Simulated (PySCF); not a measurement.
Gas-phase reaction: CH3SiHCl2 ⇌ SiH + CH + 2 H + 2 Cl

Computed with PySCF and rigid-rotor harmonic-oscillator thermochemistry at 1 bar. † marks an energy on the PBE0/def2-TZVP geometry and frequencies; other levels use their own. 6-31G* has spherical d functions here. Open shells (unrestricted): SiH (multiplicity 2), CH (multiplicity 2), H (multiplicity 2), Cl (multiplicity 2); the rest are closed-shell singlets. Spin-orbit splitting is ignored; it lowers the true energy and changes the entropy of SiH, CH, Cl. B3LYP is the form with VWN-RPA correlation. Warning, spin contamination: CH (B3LYP/def2-TZVP†, BLYP/def2-TZVP†, M06-2X/def2-TZVP†, PBE0/def2-QZVP†, PBE0/def2-SVP†, r2SCAN/def2-TZVP†, ωB97M-V/def2-TZVP†).

```tsv
level	ΔH°(298 K), kJ
B3LYP/6-31G*	(withheld)
B3LYP/def2-TZVP†	1974
BLYP/def2-TZVP†	(withheld)
M06-2X/def2-TZVP†	(withheld)
PBE0/def2-QZVP†	2037
PBE0/def2-SVP†	2027
r2SCAN/def2-TZVP†	2059
ωB97M-V/def2-TZVP†	(withheld)
```

Problem. Fill in the missing entries.

Solution. 
- B3LYP/6-31G*, ΔH°(298 K), kJ: 1956
- BLYP/def2-TZVP†, ΔH°(298 K), kJ: 1940
- M06-2X/def2-TZVP†, ΔH°(298 K), kJ: 2041
- ωB97M-V/def2-TZVP†, ΔH°(298 K), kJ: 2049
